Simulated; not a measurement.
The gradient vanishes at this geometry of C3Si3.

```xyz
6

Si    -0.6587     0.0000    -4.0449
C     -0.0319     0.0000    -2.4694
Si     0.0863     0.0000    -0.7820
C      0.7709     0.0000     0.7899
Si     0.0819     0.0000     2.3704
C     -0.2484     0.0000     4.1360
```
Charge 0, spin multiplicity 1.

**Question.** A frequency calculation with PBE-D3(BJ)/def2-TZVP, restricted as run follows. What does it show?

**Answer.** First-order saddle, 62i cm⁻¹. Vibrational wavenumbers (cm⁻¹): 62i, 26, 36, 74, 106, 140 (the lowest ones). The lowest imaginary mode moves mainly C6, Si5, C4. Stepping along it and relaxing lowers the energy by 0.61 kcal/mol: the network is kept, and the end is a bent chain Si–C–Si–C–Si–C (that point against this one: sorted bond angles differing by up to 27°), and the point group is then C1 (minimum). The finite-difference Hessian keeps the D3 coordination weights fixed. Another start of this set ends 140.0 kcal/mol lower than the final point (three-dimensional, 11 bonds (1 C with 4 neighbours, 2 C with 5 neighbours, 1 Si with 2 neighbours, 2 Si with 3 neighbours); Cs). The multiplicity was held at 1; other spin states were not compared, and one may lie lower.
